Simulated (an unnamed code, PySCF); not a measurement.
The unnamed code was given this input:
Input for the unnamed code:
```yaml
crystal:
  periodic: [false, false, false]
  atoms:
    - {symbol: Cl, position_ang: [1.79177327, -1.98494557, 0.64278414]}
    - {symbol: Si, position_ang: [1.58922965, -0.26487060, -0.29501279]}
    - {symbol: Cl, position_ang: [2.33530489, 1.32988122, 0.58775980]}
    - {symbol: Si, position_ang: [-1.11758179, 0.17903862, -0.23807419]}
    - {symbol: Cl, position_ang: [-1.51182943, 0.23555507, 1.70289025]}
    - {symbol: Cl, position_ang: [-1.28285280, 1.90810671, -1.18913564]}
    - {symbol: Cl, position_ang: [-1.82382338, -1.39935627, -1.20312081]}
    - {symbol: H, position_ang: [1.75119653, -0.31545246, -1.73680415]}
basis:
  gaussian:
    orbitals: def2-SVP
hamiltonian:
  xc: hf
total_charge: 1
magnetization: {spin_polarized: true, initial_magnetization: 1}
accuracy: high
```

Question: Convert this to an input for PySCF.

Answer: Several could match; the one computed here: 
```python
from pyscf import gto, scf

mol = gto.M(
    atom='''
Cl    1.791773   -1.984946    0.642784
Si    1.589230   -0.264871   -0.295013
Cl    2.335305    1.329881    0.587760
Si   -1.117582    0.179039   -0.238074
Cl   -1.511829    0.235555    1.702890
Cl   -1.282853    1.908107   -1.189136
Cl   -1.823823   -1.399356   -1.203121
H     1.751197   -0.315452   -1.736804
''',
    basis='def2-svp',
    charge=1,
    spin=1,
    verbose=3,
)

mf = scf.UHF(mol)
mf.kernel()
```

Both were run: the unnamed code gave -2874.951894 Eh and PySCF -2874.951894 Eh, 0.000 mEh apart.
